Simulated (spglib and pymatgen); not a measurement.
Simulated powder pattern, Cu Kα, λ = 1.54184 Å (kinematic, ideal powder, no thermal factors, no anomalous dispersion; the 14 strongest lines at most, above 1 %, up to 2θ = 90°):

```json
[
 {"2θ (°)": "20.26", "I/Imax (%)": "89"},
 {"2θ (°)": "28.81", "I/Imax (%)": "22"},
 {"2θ (°)": "35.41", "I/Imax (%)": "22"},
 {"2θ (°)": "40.95", "I/Imax (%)": "100"},
 {"2θ (°)": "41.14", "I/Imax (%)": "43"},
 {"2θ (°)": "41.20", "I/Imax (%)": "82"},
 {"2θ (°)": "46.10", "I/Imax (%)": "88"},
 {"2θ (°)": "46.33", "I/Imax (%)": "47"},
 {"2θ (°)": "59.49", "I/Imax (%)": "29"},
 {"2θ (°)": "59.68", "I/Imax (%)": "15"},
 {"2θ (°)": "74.92", "I/Imax (%)": "25"},
 {"2θ (°)": "78.56", "I/Imax (%)": "17"},
 {"2θ (°)": "88.78", "I/Imax (%)": "16"},
 {"2θ (°)": "89.28", "I/Imax (%)": "18"}
]
```

To which candidate does the pattern belong?
A. Ca(Al2Fe)4, I4/mmm (No. 139), a = b = 8.7647 Å, c = 5.0999 Å, α = β = γ = 90.00°
B. Hf6Al2Fe, P-62m (No. 189), a = b = 7.8285 Å, c = 3.2673 Å, α = β = 90.00°, γ = 120.00°
C. Zr3AlFe8, R3m, hexagonal axes (No. 160), a = b = 4.9477 Å, c = 24.2448 Å, α = β = 90.00°, γ = 120.00°
D. Zr6Al2Fe, P-62m (No. 189), a = b = 7.9446 Å, c = 3.3119 Å, α = β = 90.00°, γ = 120.00°

A, Ca(Al2Fe)4, I4/mmm (No. 139), a = b = 8.7647 Å, c = 5.0999 Å, α = β = γ = 90.00°

Other candidates: Zr6Al2Fe, DFT-relaxed, Materials Project mp-11038; Hf6Al2Fe, DFT-relaxed, Materials Project mp-1224393; Zr3AlFe8, DFT-relaxed, Materials Project mp-1215720.

Structure: Materials Project mp-1104462, relaxed with DFT. Analysis: spglib and pymatgen, 0.01 Å.
